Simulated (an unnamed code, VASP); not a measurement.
# InB2: VASP beside the unnamed code

Aim: how closely do two programs agree when they are given the same cell, functional and k mesh? The cell is generated by rule, not measured, and may not be a known phase. The cell is taken from a series of runs on this material, whose earlier steps may have relaxed, scaled, displaced or heated it; both programs get it as it stands.

Program: the unnamed code. Level of theory: plane waves, with VASP 6.6.1 beside it; PBEsol. Results are calculated unless marked as measured.

The structure was built from a prototype and need not be the compound's stable phase.

## (1) Set-up

The structure is trigonal, space group R3m (No. 160). The conventional cell has a = 4.662 Å, b = 4.662 Å, c = 11.419 Å, α = 90.00°, β = 90.00°, γ = 120.00°. Nearest to In lie 12 B at 2.72 to 2.74 Å and 4 In at 2.85 Å. In has 12 B at 2.73 to 2.75 Å and 4 In at 2.85 Å nearest. Nearest to B lie 6 B at 2.30 to 2.36 Å and 6 In at 2.72 to 2.75 Å. Nearest to B lie 6 B at 2.30 to 2.36 Å and 6 In at 2.73 to 2.74 Å. Farther neighbours are not listed.

## (2) VASP: single point, PBEsol, pair 1

With cell and atoms fixed, the geometry can't cause a difference; cores, projectors, grids and the points listed under the comparison can.

Lines of VASP's logs that name or quote its potential files are left out.

INCAR

```
SYSTEM = InB2
PREC = Accurate
ENCUT = 500
EDIFF = 1E-06
NELM = 120
ISMEAR = 1
SIGMA = 0.2
LREAL = .FALSE.
ALGO = Normal
GGA = PS
NBANDS = 25
LORBIT = 11
LWAVE = .FALSE.
LCHARG = .FALSE.
ISIF = 2
LASPH = .TRUE.
GGA_COMPAT = .FALSE.
KPAR = 2
```

POSCAR

```
InB2
1.0
    0.0000000000      3.2962511070      3.2962511070
    3.2962511070      0.0000000000      3.2962511070
    3.2962511070      3.2962511070      0.0000000000
In B
2 4
Direct
    0.7499116109      0.7499116109      0.7502651672
    0.4999116109      0.4999116109      0.5002651672
    0.1224357488      0.6285030721      0.1266254303
    0.1285030721      0.1285030721      0.6144907836
    0.6285030721      0.1224357488      0.1266254303
    0.1224357488      0.1224357488      0.1266254303
```

KPOINTS

```
Automatic mesh
0
Gamma
12 12 12
0 0 0
```

The projector-augmented-wave data sets are In_d and B (PBE family, release 64).

Command:

```console
$ mpirun -np 2 vasp_std
```

Numbers of over 12 decimals in the logs are rounded to 6 here.

What it wrote:

```text
[banner, memory and clock lines left out]
running    2 mpi-ranks, on    1 nodes
 distrk:  each k-point on    1 cores,    2 groups
 distr:  one band on    1 cores,    1 groups

 POSCAR found type information on POSCAR InB
 POSCAR found :  2 types and       6 ions
|                                                                             |
|               ----> ADVICE to this user running VASP <----                  |
|                                                                             |
|     You enforced a specific xc type in the INCAR file but a different       |
|     [... a line on the potential file left out ...]
|     I HOPE YOU KNOW WHAT YOU ARE DOING!                                     |
|                                                                             |

 LDA part: xc-table for (Slater+PW92), standard interpolation
 POSCAR, INCAR and KPOINTS ok, starting setup
 FFT: planning ... GRIDC
 FFT: planning ... GRID_SOFT
 FFT: planning ... GRID
 WAVECAR not read
 entering main loop
       N       E                     dE             d eps       ncg     rms          rms(c)
DAV:   1     0.285935191527E+03    0.28594E+03   -0.17816E+04  9458   0.192E+03
DAV:   2     0.520711118223E+00   -0.28541E+03   -0.27969E+03  9603   0.415E+02
DAV:   3    -0.239369894161E+02   -0.24458E+02   -0.24023E+02 11990   0.135E+02
DAV:   4    -0.247098426249E+02   -0.77285E+00   -0.76652E+00 11812   0.224E+01
DAV:   5    -0.247375203649E+02   -0.27678E-01   -0.27666E-01 15019   0.392E+00    0.794E+00
DAV:   6    -0.239864574238E+02    0.75106E+00   -0.21315E+00 13964   0.237E+01    0.456E+00
DAV:   7    -0.239417514056E+02    0.44706E-01   -0.36176E-01 15355   0.449E+00    0.143E+00
DAV:   8    -0.239303928303E+02    0.11359E-01   -0.32357E-02 13646   0.206E+00    0.312E-01
DAV:   9    -0.239290407144E+02    0.13521E-02   -0.48420E-03 13970   0.112E+00    0.128E-01
DAV:  10    -0.239289067950E+02    0.13392E-03   -0.67719E-04 15167   0.358E-01    0.694E-02
DAV:  11    -0.239289085032E+02   -0.17082E-05   -0.97601E-05 14514   0.980E-02    0.227E-02
DAV:  12    -0.239289064213E+02    0.20819E-05   -0.18150E-05 11980   0.314E-02    0.981E-03
DAV:  13    -0.239289065021E+02   -0.80776E-07   -0.70615E-07  6773   0.861E-03
   1 F= -.23928907E+02 E0= -.23929479E+02  d E =0.171895E-02
```

From OUTCAR (step 2):

```text
ion  position               nearest neighbor table
   1  0.750  0.750  0.750-   3 2.72   5 2.72   6 2.72   5 2.74   3 2.74   6 2.74   6 2.74   5 2.74
                             3 2.74   4 2.74   4 2.74   4 2.74   2 2.85   2 2.85   2 2.85   2 2.85
   2  0.500  0.500  0.500-   4 2.73   4 2.73   4 2.73   3 2.73   5 2.73   6 2.73   6 2.73   3 2.73
                             5 2.73   6 2.75   3 2.75   5 2.75   1 2.85   1 2.85   1 2.85   1 2.85
   3  0.122  0.629  0.127-   1 2.72   2 2.73   2 2.73   1 2.74   1 2.74   2 2.75
   4  0.129  0.129  0.614-   2 2.73   2 2.73   2 2.73   1 2.74   1 2.74   1 2.74
   5  0.629  0.122  0.127-   1 2.72   2 2.73   2 2.73   1 2.74   1 2.74   2 2.75
   6  0.122  0.122  0.127-   1 2.72   2 2.73   2 2.73   1 2.74   1 2.74   2 2.75

  LATTYP: Found a face centered cubic cell.
 ALAT       =     6.5925022140

 Subroutine GETGRP returns: Found  6 space group operations
 (whereof  6 operations were pure point group operations)

The static configuration has the point symmetry C_3v.

 Found    189 irreducible k-points:

   k-points           NKPTS =    189   k-points in BZ     NKDIM =    189   number of bands    NBANDS=     25

   dimension x,y,z NGX =    36 NGY =   36 NGZ =   36
   dimension x,y,z NGXF=    72 NGYF=   72 NGZF=   72

   ENCUT  =  500.0 eV  36.75 Ry    6.06 a.u.   8.50  8.50  8.50*2*pi/ulx,y,z

   NELECT =      38.0000    total number of electrons

 k-points in reciprocal lattice and weights: Automatic mesh
   0.00000000  0.00000000  0.00000000       0.001
   0.08333333  0.00000000  0.00000000       0.003
   0.00000000  0.00000000  0.08333333       0.001
   0.16666667  0.00000000  0.00000000       0.003
   0.00000000  0.00000000  0.16666667       0.001
   0.25000000  0.00000000  0.00000000       0.003
   0.00000000  0.00000000  0.25000000       0.001
   0.33333333  0.00000000  0.00000000       0.003
   0.00000000  0.00000000  0.33333333       0.001
[...]
-0.33333333  0.50000000  0.16666667       0.007
  -0.25000000  0.50000000  0.25000000       0.003

 average (electrostatic) potential at core
       1 -92.3116       2 -92.3116       3 -25.0873       4 -25.0851       5 -25.0873
       6 -25.0873

 E-fermi :   9.0745

 k-point     1 :       0.0000    0.0000    0.0000
  band No.  band energies     occupation
    ...
     17       5.7636      2.00000
     18       5.7776      2.00000
     19       6.0224      2.00000
     20       8.1036      2.00000
     21       8.1036      2.00000
     22       9.9762     -0.00000
     23       9.9762     -0.00000
     24       9.9790     -0.00000
     25      11.0363     -0.00000

 k-point     2 :       0.0833    0.0000    0.0000
  band No.  band energies     occupation
    ...
     17       6.0059      2.00000
     18       6.0755      2.00000
     19       6.8690      2.00000
     20       7.7443      2.00000
     21       7.7454      2.00000
     22       9.3818     -0.05200
     23      10.4744     -0.00000
     24      10.4770     -0.00000
     25      11.8941     -0.00000

 k-point     3 :       0.0000    0.0000    0.0833
  band No.  band energies     occupation
    ...
     17       6.0041      2.00000
     18       6.0686      2.00000
     19       6.8724      2.00000
     20       7.7457      2.00000
     21       7.7457      2.00000
     22       9.3839     -0.05103
     23      10.4740     -0.00000
     24      10.4740     -0.00000
     25      11.8949     -0.00000

  Total       -0.1478765     -0.1478765     -0.1478765      0.0095173     -0.0095173     -0.0095173
  in kB       -3.3076460     -3.3076460     -3.3076460      0.2128801     -0.2128801     -0.2128801
  external PRESSURE =      -3.3076460 kB  Pullay stress =       0.0000000 kB

  energy-cutoff  :      500.00
  volume of cell :       71.63
      direct lattice vectors                 reciprocal lattice vectors
     0.000000000  3.296251107  3.296251107    -0.151687473  0.151687473  0.151687473
     3.296251107  0.000000000  3.296251107     0.151687473 -0.151687473  0.151687473
     3.296251107  3.296251107  0.000000000     0.151687473  0.151687473 -0.151687473

 POSITION                                       TOTAL-FORCE (eV/Angst)
 -----------------------------------------------------------------------------------
      4.94496      4.94496      4.94379         0.064168      0.064168     -0.064168
      3.29683      3.29683      3.29567         0.063387      0.063387     -0.063387
      2.48909      0.82097      2.47528         0.176043     -0.031878      0.031878
      2.44909      2.44909      0.84716        -0.239843     -0.239843      0.239843
      0.82097      2.48909      2.47528        -0.031878      0.176043      0.031878
      0.82097      0.82097      0.80716        -0.031878     -0.031878     -0.176043
 -----------------------------------------------------------------------------------
    total drift:                               -0.000107     -0.000107      0.000108

  FREE ENERGIE OF THE ION-ELECTRON SYSTEM (eV)
  ---------------------------------------------------
  free  energy   TOTEN  =       -23.9289065021 eV

  energy  without entropy=      -23.9306254471  energy(sigma->0) =      -23.92947948

 total charge
# of ion       s       p       d       tot
------------------------------------------
    1        0.882   0.682   9.973  11.537
    2        0.882   0.682   9.973  11.537
    3        0.738   0.762   0.000   1.500
    4        0.738   0.762   0.000   1.500
    5        0.738   0.762   0.000   1.500
    6        0.738   0.762   0.000   1.500
--------------------------------------------------
tot          4.716   4.411  19.946  29.072

[... 3 further parts left out ...]
```

The run ends at a pressure of -0.33 GPa, with forces up to 0.42 eV/Å.

## (3) the unnamed code: single point, PBEsol, pair 1

Unnamed-code runs on norm-conserving files, of PseudoDojo where its log says so.

The same cell, functional, mesh and smearing now go to the unnamed code, which takes its cutoff from its data sets.

input.yaml

```yaml
crystal:
  lattice:
    - [0.0, 3.296251107, 3.296251107]
    - [3.296251107, 0.0, 3.296251107]
    - [3.296251107, 3.296251107, 0.0]
  atoms:
    - { symbol: In, position: [0.7499116109, 0.7499116109, 0.7502651672] }
    - { symbol: In, position: [0.4999116109, 0.4999116109, 0.5002651672] }
    - { symbol: B, position: [0.1224357488, 0.6285030721, 0.1266254303] }
    - { symbol: B, position: [0.1285030721, 0.1285030721, 0.6144907836] }
    - { symbol: B, position: [0.6285030721, 0.1224357488, 0.1266254303] }
    - { symbol: B, position: [0.1224357488, 0.1224357488, 0.1266254303] }
kpoints:
  mp_grid: { grid: [12, 12, 12] }
hamiltonian:
  xc: pbesol
  pseudopotentials: { kind: nc }
scf:
  occupations: { method: methfessel_paxton, width: 0.2 }
output:
  forces: true
  stress: true
  eigenvalues: true
```

Command:

```console
$ dft run input.yaml --threads 8 --pin off --max-ram 14336MiB --backend cpu --events-out ev --progress --plain --runs-dir out
```

What it wrote:

```text
Engine: dft, x86_64-unknown-linux-gnu
Pseudopotentials: kind: nc
Pseudopotential: In, nc, valence charge 13, recommended cutoff 952.398519 eV (normal), In.nc.paw (PseudoDojo's, or run here from an input of PseudoDojo's: the run reads no file of this project's for it)
Pseudopotential: B, nc, valence charge 3, recommended cutoff 1034.032677 eV (normal), B.nc.paw (PseudoDojo's, or run here from an input of PseudoDojo's: the run reads no file of this project's for it)
Functional definition: PBEsol
  exchange = pbesol_x
  correlation = pbesol_c
Crystal: 6 atoms, lattice volume = 71.629 Å³
Basis set: ecut = 1034.032677 eV, 5329 PW (Γ), exchange–correlation on 100×100×100 points (8 copies of the dense FFT grid, shifted against one another)
Bands: 25, of which v1, the nominal top of the filled ones, is band 19 counted from 1 (18 counted from 0)
Symmetry: 6 space group operations
Space group: R3m (ITA 160), of the structure as read, at distance tolerance 4.2e-5 Å
k-points: 189 of 1728 (time reversal used)
Non-local potential: In, projectors of the file, l = 0: 2, l = 1: 2, l = 2: 2
Non-local potential: B, projectors of the file, l = 0: 2, l = 1: 2
Initial density: superposition of atomic densities (chi_scale 0.1, normalization cell, long waves kept (reshape's long-wave potential 0.00 eV rms))
Initial wavefunctions: pseudopotential atomic-orbital guess
Functional: x = pbesol(κ = 0.804, μ = 0.123457), c = pbesol(β = 0.046)
SCF iter   1: F=—  HF=-3918.032581 eV  |F-HF|=—  |Δ(HF+E_count)|=         —  Δρ=2.89e-2  dr2=1.58e0  ethr=3.10e-3  ⟨swp⟩=5.8  Hψ=19393  notcnv=0
preconditioner: auto → Kerker (q_TF=auto, 2.455 Å⁻¹)  [metal: Δε(μ)=0.041 eV  Ē_g=12.240 eV  σ=0.200 eV  W_gap=0.17  n_scr=14 (ndim 8)  ℏωp=27.0 eV  f_vac=0.000  D(μ)=2.09/eV (n_scr^D=14)]
SCF iter   2: F=—  HF=-3917.696792 eV  |F-HF|=—  |Δ(HF+E_count)|=   3.36e-1  S|Δr|=    0.00e0  Δρ=1.78e-2  dr2=5.47e-1  ethr=3.10e-3  ⟨swp⟩=1.3  Hψ=6377  notcnv=0  defer=2
SCF iter   3: F=—  HF=-3917.524683 eV  |F-HF|=—  |Δ(HF+E_count)|=   1.72e-1  S|Δr|=    0.00e0  Δρ=2.99e-3  dr2=3.90e-3  ethr=1.44e-3  ⟨swp⟩=2.3  Hψ=7616  notcnv=0  defer=2
SCF iter   4: F=—  HF=-3917.524697 eV  |F-HF|=—  |Δ(HF+E_count)|=   1.43e-5  S|Δr|=    0.00e0  Δρ=3.24e-4  dr2=6.46e-5  ethr=1.03e-5  ⟨swp⟩=2.8  Hψ=8973  notcnv=0  defer=22
SCF iter   5: F=—  HF=-3917.524606 eV  |F-HF|=—  |Δ(HF+E_count)|=   9.17e-5  S|Δr|=    0.00e0  Δρ=1.02e-4  dr2=2.93e-6  ethr=1.70e-7  ⟨swp⟩=3.9  Hψ=12709  notcnv=0  defer=140
SCF iter   6: F=—  HF=-3917.524605 eV  |F-HF|=—  |Δ(HF+E_count)|=   7.64e-7  S|Δr|=    0.00e0  Δρ=1.96e-5  dr2=1.40e-7  ethr=7.72e-9  ⟨swp⟩=2.5  Hψ=8918  notcnv=0  defer=140
SCF iter   7: F=-3917.524605 eV  HF=-3917.524605 eV  |F-HF|=3.90e-9  |Δ(HF+E_count)|=   8.81e-9  S|Δr|=    0.00e0  Δρ=3.91e-6  dr2=6.06e-9  ethr=2.63e-10  ⟨swp⟩=13.0  Hψ=28995  notcnv=0
SCF 1 converged in 7 iterations: F = -3917.524605 eV  dr2 = 6.06e-9
SCF converged after 7 iterations
Stability not checked: this state was not tested for a lower state beside it, because cold or Methfessel-Paxton smearing, or corrected tetrahedra, fill the levels in a way that the test cannot read (fill_not_monotonic; see scf.lower_state_search)
Free energy (F): -3917.524605 eV
Harris-Foulkes:  -3917.524605 eV  (|F-HF|=3.90e-9)
Internal energy: -3917.526346 eV  (E = F + TS)
E sigma→0 (E₀):  -3917.525040 eV
Entropy (-TS):   0.001741 eV (0.290 meV/atom)
Fermi energy:    12.560050 eV
--- Per-component energies (eV) ---
  E_band       = 81.347872
  E_kinetic    = 2465.325508
  E_local      = -2350.500323  (includes V_loc(G=0)·N_el)
  E_nonlocal   = -785.909253
  E_hartree    = 764.834785
  E_xc         = -1205.621677
  E_vxc        = -777.234844  (∫ρ·V_xc dr)
  E_ewald      = -2805.655387
  E_smearing   = 0.001741  (= −TS)
  E_closure    = -0.000000  (closes the sum)
  Σ components = -3917.524605   (vs F -3917.524605, Δ=0.00e0)
--- Forces (eV/Å), atoms counted from 1 ---
  atom   1  In     0.06489319     0.06489319    -0.06489319
  atom   2  In     0.06409059     0.06409059    -0.06409059
  atom   3  B      0.17542165    -0.03223441     0.03223441
  atom   4  B     -0.23993264    -0.23993264     0.23993264
  atom   5  B     -0.03223441     0.17542165     0.03223441
  atom   6  B     -0.03223441    -0.03223441    -0.17542165
  max |Σ_I F_I| component: 3.97e-6 eV/Å
--- Stress (GPa, compression-positive) ---
       -0.021215       0.021295      -0.021295
        0.021295      -0.021215      -0.021295
       -0.021295      -0.021295      -0.021215
  P = ⅓ Tr σ = -0.0212 GPa (-0.212 kbar)
--- Band table (eV; the first three rows and the last of 189) ---
  k-point 0: bands = [... 15 lower, 9.2481, 9.2481, 9.2622, 9.5082, 11.5786, 11.5786, 13.4675, 13.4675, ... 2 higher]
  k-point 1: bands = [... 15 lower, 9.4881, 9.4881, 9.5536, 10.3577, 11.2219, 11.2219, 12.8653, 13.9644, ... 2 higher]
  k-point 2: bands = [... 15 lower, 9.7788, 9.7788, 9.9536, 10.8112, 10.8112, 11.6125, 12.3360, 14.9626, ... 2 higher]
  k-point 188: bands = [... 15 lower, 9.2344, 10.6659, 11.0422, 12.1749, 13.8934, 14.1086, 14.6199, 16.7738, ... 2 higher]
```

It took 6.4 s on 8 threads of Intel Xeon Platinum 8488C (Sapphire Rapids), shared host; peak memory 1.2 GiB.

The column dr2 measures how far the density is from self-consistency, as an energy; F and HF (Harris–Foulkes) agree once it is small.

The run ends at a pressure of -0.02 GPa, with forces up to 0.42 eV/Å.

## (4) Side by side

Known differences besides the potentials themselves: the cutoff is 1034.03 eV in the unnamed code and 500 eV in VASP. Total energies have different zeros and are not compared.

Both answers:

```tsv
quantity	unnamed code	VASP	difference
pressure (GPa)	-0.02	-0.33	+0.31
```

Forces (eV/Å; atoms numbered as in POSCAR):

```tsv
atom	unnamed code x, y, z	VASP x, y, z
In1	0.065, 0.065, -0.065	0.064, 0.064, -0.064
In2	0.064, 0.064, -0.064	0.063, 0.063, -0.063
B3	0.175, -0.032, 0.032	0.176, -0.032, 0.032
B4	-0.240, -0.240, 0.240	-0.240, -0.240, 0.240
B5	-0.032, 0.175, 0.032	-0.032, 0.176, 0.032
B6	-0.032, -0.032, -0.175	-0.032, -0.032, -0.176
```

The forces differ by 0.5 meV/Å r.m.s., which is 0.4 % of the r.m.s. force of 0.128 eV/Å (both taken over all components).

## (5) the unnamed code: single point, PBEsol, pair 2

With cell and atoms fixed, the geometry can't cause a difference; cores, projectors, grids and the points listed under the comparison can.

The cell is taken from a series of runs on this material, whose earlier steps may have relaxed, scaled, displaced or heated it; both programs get it as it stands.

input.yaml, the sections that differ from step 3:

```yaml
crystal:
  lattice:
    - [0.0, 3.296251107, 3.296251107]
    - [3.296251107, 0.0, 3.296251107]
    - [3.296251107, 3.296251107, 0.0]
  atoms:
    - { symbol: In, position: [0.7498232219, 0.7498232219, 0.7505303343] }
    - { symbol: In, position: [0.4998232219, 0.4998232219, 0.5005303343] }
    - { symbol: B, position: [0.1198714976, 0.6320061443, 0.1282508605] }
    - { symbol: B, position: [0.1320061443, 0.1320061443, 0.6039815672] }
    - { symbol: B, position: [0.6320061443, 0.1198714976, 0.1282508605] }
    - { symbol: B, position: [0.1198714976, 0.1198714976, 0.1282508605] }
# kpoints, hamiltonian, scf, output: as in step 3
```

What it wrote:

```text
[...]
Crystal: 6 atoms, lattice volume = 71.629 Å³
Basis set: ecut = 1034.032677 eV, 5329 PW (Γ), exchange–correlation on 100×100×100 points (8 copies of the dense FFT grid, shifted against one another)
Bands: 25, of which v1, the nominal top of the filled ones, is band 19 counted from 1 (18 counted from 0)
Symmetry: 6 space group operations
[...]
k-point 0: bands = [... 15 lower, 9.2288, 9.2288, 9.2839, 9.5058, 11.6000, 11.6000, 13.4619, 13.4619, ... 2 higher]
  k-point 1: bands = [... 15 lower, 9.4658, 9.4658, 9.5649, 10.3564, 11.2453, 11.2453, 12.8679, 13.9604, ... 2 higher]
  k-point 2: bands = [... 15 lower, 9.7464, 9.7464, 9.9581, 10.8438, 10.8438, 11.6091, 12.3419, 14.9578, ... 2 higher]
  k-point 188: bands = [... 15 lower, 9.2287, 10.6521, 11.0315, 12.1633, 13.8611, 14.1409, 14.6379, 16.7467, ... 2 higher]
[key lines of the parts left out:]
SCF converged after 7 iterations
Free energy (F): -3917.563878 eV
Fermi energy:    12.545924 eV
P = ⅓ Tr σ = -0.0796 GPa (-0.796 kbar)
```

The job ended after 6.4 s (8 threads of Intel Xeon Platinum 8488C (Sapphire Rapids), shared host; peak memory 1.2 GiB).

The run ends at a pressure of -0.08 GPa, with forces up to 0.82 eV/Å.

[end of part 1 of 2]

[Lines on the potential files, build, host, timing and source positions are cut from VASP's logs without a mark.]

[Logs are printed without paths, hosts, clocks, repeated set-up lines and the standing remarks that a program may print on its own settings, such as how far it seeks lower states.]

[Hosts, paths, dates, database ids (printed as entryN), source tags and the programs' standing remarks are cut or masked in the printed files.]

[VASP runs that did not converge can be left out without a line of their own.]
